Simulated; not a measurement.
Input (RI-MP2/def2-TZVPPD):
A basis named .json is the Basis Set Exchange file of that set.

Input for the program:
```yaml
crystal:
  periodic: [false, false, false]
  atoms:
    - {symbol: B, position_ang: [-0.00000000, -0.00000000, -0.81583074]}
    - {symbol: N, position_ang: [0.00000000, 0.00000000, 0.38359459]}
    - {symbol: H, position_ang: [0.00000000, 0.00000000, 1.39399155]}
basis:
  gaussian:
    orbitals: def2-TZVPPD.json
    fitting: {mean_field: def2-universal-jkfit, correlation: def2-TZVPPD-RIFIT.json}
total_charge: 1
magnetization: {spin_polarized: false}
correlation: {method: mp2, electrons: outside_noble_gas}
```

Output:

```
Functional definition: HF
integrals: 0.01 GiB planned
170 factors; integrals over basis functions are off by at most 8.5e-1 eV
223 factors; integrals over basis functions are off by at most 6.8e-1 eV
mean field: 0.10 GiB planned
mean field evaluation 1: about -2145.0510 eV, gradient 7.4e1 eV
mean field evaluation 2: about -2146.0257 eV, gradient 6.9e1 eV
mean field evaluation 4: about -2156.4517 eV, gradient 2.0e0 eV
mean field evaluation 8: about -2156.4809 eV, gradient 1.6e-6 eV
mean field evaluation 16: about -2156.4805 eV, gradient 3.1e-1 eV
mean field -2156.48090830 eV, -79.2492116649 hartree, gradient 1.6e-6 eV, S^2 0.000000; 3 other end points of the search recorded, 0 dependent functions left out; unrestricted orbitals would lower it
unrestricted determinant -2158.08213798 eV, -79.3080557701 hartree, S^2 1.0345
2 core orbitals not correlated
reference -2156.48090830 eV, -79.2492116649 hartree; 4, 4 occupied and 85, 85 virtual orbitals, 223 factors
second order -7.43326870 eV of doubles, -0.00000000 eV of singles
Total energy: -2163.91417701 eV, -79.5223792513 hartree
```
